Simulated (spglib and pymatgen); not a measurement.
**Ca4Ge3Au5 structure problem**

Ca₄Ge₃Au₅: monoclinic, a = 10.6955 Å, b = 4.5294 Å, c = 10.6575 Å, α = 90.00°, β = 94.69°, γ = 90.00°.

Q: Give the spacings of the planes (3 -1 3) and (231) and the angle between them.

A: d(3 -1 3) = 2.129 Å, d(231) = 1.435 Å, angle between normals 100.6°; both lie in the zone [-10 3 11].

Q: Compute d for (001) and (-1 1 3) and their interplanar angle.

A: d(001) = 10.622 Å, d(-1 1 3) = 2.742 Å, angle between normals 41.1°; both lie in the zone [-1 -1 0].

Q: Compute d for (2 -1 3) and (-1 3 -2) and their interplanar angle.

A: d(2 -1 3) = 2.409 Å, d(-1 3 -2) = 1.435 Å, angle between normals 140.1°; both lie in the zone [-7 1 5].

Coordinates from mp-1227613 of the Materials Project (computed, not measured). By spglib and pymatgen, symprec 0.01 Å.
